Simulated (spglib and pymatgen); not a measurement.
Given:

```
CELL_PARAMETERS angstrom
      5.15244     0.00000     0.00000
      0.00000     5.15244     0.00000
      0.00000     0.00000     5.15244
ATOMIC_POSITIONS crystal
  Nd 0.00000 0.50000 0.50000
  Nd 0.50000 0.00000 0.50000
  Nd 0.50000 0.50000 0.00000
  Ho 0.00000 0.00000 0.00000
```

Question: Find the space group, the conventional cell and the occupied Wyckoff positions.

Answer: Cubic, point group m-3m, Pearson symbol cP4, Cu3Au type structure; the primitive cell holds 4 atoms. Sites, in one of the equivalent choices of origin:

Space group Pm-3m (No. 221); a = 5.1524 Å, b = 5.1524 Å, c = 5.1524 Å, α = 90.00°, β = 90.00°, γ = 90.00°

| atom | site | symmetry | x | y | z |
|---|---|---|---|---|---|
| Nd | 3c | 4/mm.m | 0.0000 | 0.5000 | 0.5000 |
| Ho | 1a | m-3m | 0.0000 | 0.0000 | 0.0000 |

The structure is the DFT-relaxed one (GGA, GGA+U or r2SCAN) of Materials Project entry mp-976420. By spglib and pymatgen, symprec 0.01 Å.
